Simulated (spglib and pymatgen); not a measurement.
NaS: one structure

```yaml
crystal:
  lattice:
    - [7.56805, 0.00000, 0.00000]
    - [-3.78403, 6.55412, 0.00000]
    - [0.00000, 0.00000, 5.34685]
  atoms:
    - { symbol: Na, position: [0.31023, 0.00000, 0.00000] }
    - { symbol: Na, position: [0.68977, 0.68977, 0.00000] }
    - { symbol: Na, position: [0.00000, 0.31023, 0.00000] }
    - { symbol: Na, position: [0.64228, 0.00000, 0.50000] }
    - { symbol: Na, position: [0.35772, 0.35772, 0.50000] }
    - { symbol: Na, position: [0.00000, 0.64228, 0.50000] }
    - { symbol: S, position: [0.00000, 0.00000, 0.30178] }
    - { symbol: S, position: [0.00000, 0.00000, 0.69822] }
    - { symbol: S, position: [0.33333, 0.66667, 0.19976] }
    - { symbol: S, position: [0.33333, 0.66667, 0.80024] }
    - { symbol: S, position: [0.66667, 0.33333, 0.19976] }
    - { symbol: S, position: [0.66667, 0.33333, 0.80024] }
```

Task: Give it as an XYZ file.

Result: 
```xyz
12
Lattice="7.5681 0.0000 0.0000 -3.7840 6.5541 0.0000 0.0000 0.0000 5.3468" Properties=species:S:1:pos:R:3 pbc="T T T"
Na     2.3478     0.0000     0.0000
Na     2.6101     4.5208     0.0000
Na    -1.1739     2.0333     0.0000
Na     4.8608     0.0000     2.6734
Na     1.3536     2.3445     2.6734
Na    -2.4304     4.2096     2.6734
S      0.0000     0.0000     1.6136
S      0.0000     0.0000     3.7333
S      0.0000     4.3694     1.0681
S      0.0000     4.3694     4.2788
S      3.7840     2.1847     1.0681
S      3.7840     2.1847     4.2788
```

Coordinates from mp-409 of the Materials Project (computed, not measured). (spglib and pymatgen; tolerance 0.01 Å.)
